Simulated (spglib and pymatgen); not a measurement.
```cif
data_Ca20N24Ru8
_chemical_formula_sum 'Ca20 Ru8 N24'
_space_group_name_H-M_alt 'C2/c'
_space_group_IT_number 15
_space_group_name_Hall '-C 2yc'
_cell_length_a 10.08703
_cell_length_b 6.47269
_cell_length_c 12.61936
_cell_angle_alpha 90.000
_cell_angle_beta 102.700
_cell_angle_gamma 90.000
loop_
_atom_site_label
_atom_site_type_symbol
_atom_site_symmetry_multiplicity
_atom_site_Wyckoff_symbol
_atom_site_fract_x
_atom_site_fract_y
_atom_site_fract_z
_atom_site_occupancy
Ca1 Ca 4 e 0.00000 0.37398 0.25000 1
Ca2 Ca 8 f 0.06259 0.25949 0.00036 1
Ca3 Ca 8 f 0.15940 0.11072 0.71909 1
Ru1 Ru 8 f 0.22991 0.09197 0.44136 1
N1 N 8 f 0.35770 0.03413 0.35404 1
N2 N 8 f 0.29471 0.03157 0.58686 1
N3 N 8 f 0.04616 0.03750 0.37383 1
```

### Question
What layers does a cut along (100) meet, and what is the surface unit cell?

### Answer
Surface mesh 6.473 Å × 12.619 Å, angle 90.0°, area 81.68 Å². The stacking repeats (up to a lateral shift) every 4.920 Å. Layers (atoms within 0.1 Å grouped), per mesh:

```json
[
 {"layer": "1", "height (Å)": "0.00", "atoms": "N2", "gap to next (Å)": "0.17"},
 {"layer": "2", "height (Å)": "0.17", "atoms": "Ca2", "gap to next (Å)": "0.45"},
 {"layer": "3", "height (Å)": "0.62", "atoms": "N2", "gap to next (Å)": "0.24"},
 {"layer": "4", "height (Å)": "0.86", "atoms": "Ru2", "gap to next (Å)": "0.40"},
 {"layer": "5", "height (Å)": "1.26", "atoms": "Ru2", "gap to next (Å)": "0.24"},
 {"layer": "6", "height (Å)": "1.50", "atoms": "N2", "gap to next (Å)": "0.45"},
 {"layer": "7", "height (Å)": "1.95", "atoms": "Ca2", "gap to next (Å)": "0.17"},
 {"layer": "8", "height (Å)": "2.12", "atoms": "N2", "gap to next (Å)": "0.78"},
 {"layer": "9", "height (Å)": "2.90", "atoms": "Ca2", "gap to next (Å)": "0.16"},
 {"layer": "10", "height (Å)": "3.07", "atoms": "N2", "gap to next (Å)": "0.45"},
 {"layer": "11", "height (Å)": "3.52", "atoms": "Ca2", "gap to next (Å)": "0.45"},
 {"layer": "12", "height (Å)": "3.97", "atoms": "N2", "gap to next (Å)": "0.16"},
 {"layer": "13", "height (Å)": "4.14", "atoms": "Ca2", "gap to next (Å)": "0.78"}
]
```

Coordinates from mp-1029860 of the Materials Project (computed, not measured). Analysis: spglib and pymatgen, 0.01 Å.
